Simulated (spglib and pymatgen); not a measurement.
```
CELL_PARAMETERS angstrom
      7.05934     0.00000     0.00000
     -3.52967     6.11357     0.00000
      0.00000     0.00000     5.63543
ATOMIC_POSITIONS crystal
  Ce 0.33333 0.66667 0.75000
  Ce 0.66667 0.33333 0.25000
  Lu 0.16593 0.33187 0.25000
  Lu 0.83407 0.66813 0.75000
  Lu 0.83407 0.16593 0.75000
  Lu 0.16593 0.83407 0.25000
  Lu 0.66813 0.83407 0.25000
  Lu 0.33187 0.16593 0.75000
```

Task: Compute the reciprocal basis b1, b2, b3 (a_i·b_j = 2π δ_ij).

Result: rows in 1/Å:
```
0.8901  0.5139  0.0000
0.0000  1.0277  0.0000
0.0000  0.0000  1.1149
```

Zone volume 1.020 Å⁻³.

Task: How many irreducible k-points remain of a Γ-centred 7×7×8 mesh, with time reversal?

Result: 40 of 392.

The structure is the DFT-relaxed one (GGA, GGA+U or r2SCAN) of Materials Project entry mp-1006323. By spglib and pymatgen, symprec 0.01 Å.
